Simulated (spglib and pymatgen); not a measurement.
```cif
data_Ho4O24Re4Sr8
_chemical_formula_sum 'Sr8 Ho4 Re4 O24'
_space_group_name_H-M_alt 'Fm-3m'
_space_group_IT_number 225
_space_group_name_Hall '-F 4 2 3'
_cell_length_a 8.32931
_cell_length_b 8.32931
_cell_length_c 8.32931
_cell_angle_alpha 90.000
_cell_angle_beta 90.000
_cell_angle_gamma 90.000
loop_
_atom_site_label
_atom_site_type_symbol
_atom_site_symmetry_multiplicity
_atom_site_Wyckoff_symbol
_atom_site_fract_x
_atom_site_fract_y
_atom_site_fract_z
_atom_site_occupancy
Sr1 Sr 8 c 0.25000 0.25000 0.25000 1
Ho1 Ho 4 b 0.50000 0.50000 0.50000 1
Re1 Re 4 a 0.00000 0.00000 0.00000 1
O1 O 24 e 0.00000 0.00000 0.23661 1
```

Task: Which lines does a powder of this crystal give with Cu Kα radiation (λ = 1.54184 Å)?

Result: Simulated powder pattern, Cu Kα, λ = 1.54184 Å (kinematic, ideal powder, no thermal factors, no anomalous dispersion; the 30 strongest lines at most, above 1 %, up to 2θ = 90°):

```tsv
2θ (°)	d (Å)	I/Imax (%)	hkl
21.34	4.165	21	(200)
30.35	2.945	100	(220)
43.46	2.082	30	(400)
48.90	1.862	9.4	(420)
53.93	1.700	41	(422)
63.14	1.472	19	(440)
67.47	1.388	4.5	(442)+(600)
71.66	1.317	18	(620)
79.77	1.202	6.3	(444)
83.74	1.155	2.1	(640)
87.68	1.113	23	(642)
```

Coordinates from mp-7888 of the Materials Project (computed, not measured). Analysis: spglib and pymatgen, 0.01 Å.
